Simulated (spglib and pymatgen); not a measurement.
```
TbMg2
1.0
    6.05058     0.00000     0.00000
   -3.02529     5.23996     0.00000
    0.00000     0.00000     9.79715
Tb Mg
4 8
Direct
  0.66667   0.33333   0.56458
  0.33333   0.66667   0.43542
  0.33333   0.66667   0.06458
  0.66667   0.33333   0.93542
  0.00000   0.00000   0.50000
  0.00000   0.00000   0.00000
  0.65777   0.82889   0.75000
  0.34223   0.17111   0.25000
  0.82889   0.65777   0.25000
  0.17111   0.34223   0.75000
  0.17111   0.82889   0.75000
  0.82889   0.17111   0.25000
```

Q: Compute the reciprocal basis b1, b2, b3 (a_i·b_j = 2π δ_ij).

A: rows in 1/Å:
```
1.0384  0.5995  0.0000
0.0000  1.1991  0.0000
0.0000  0.0000  0.6413
```

Zone volume 0.7986 Å⁻³.

Q: Reduce the Γ-centred 6×6×4 Monkhorst–Pack mesh by symmetry and time reversal: how many points are left?

A: 21 of 144.

Q: Which high-symmetry points and path would a band plot use?

A: Several could match; the one computed here: the path of Hinuma et al. (seekpath, lattice type hP2): Γ–M, M–K, K–Γ, Γ–A, A–L, L–H, H–A, L–M, H–K.

```json
[
 {"point": "Γ", "k1": "0.0000", "k2": "0.0000", "k3": "0.0000"},
 {"point": "M", "k1": "0.5000", "k2": "0.0000", "k3": "0.0000"},
 {"point": "K", "k1": "0.3333", "k2": "0.3333", "k3": "0.0000"},
 {"point": "A", "k1": "0.0000", "k2": "0.0000", "k3": "0.5000"},
 {"point": "L", "k1": "0.5000", "k2": "0.0000", "k3": "0.5000"},
 {"point": "H", "k1": "0.3333", "k2": "0.3333", "k3": "0.5000"}
]
```

Structure: Materials Project mp-11497, relaxed with DFT. Analysis: spglib and pymatgen, 0.01 Å.
